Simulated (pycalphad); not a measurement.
CALPHAD calculation (pycalphad, COST 507 light-alloy database (1999)), 1 atm. These are 1990s assessments: newer ones move some temperatures and phases. Diffusion is slow at the low end, where real alloys seldom reach equilibrium.

Q: How does the equilibrium phase assembly of Ti-4.68Ta (at.%) change on cooling from 2850 K to 550 K?

A: 
| T (K) | phases above | phases below |
|---|---|---|
| 2000.0 | LIQUID | BCC_A2 + LIQUID |
| 1978.5 | BCC_A2 + LIQUID | BCC_A2 |
| 1087.4 | BCC_A2 | BCC_A2 + HCP_A3 |
Changes were sought between steps of 100 K, so a narrower field can be missed.

BCC_A2 is bcc; HCP_A3 is hcp.
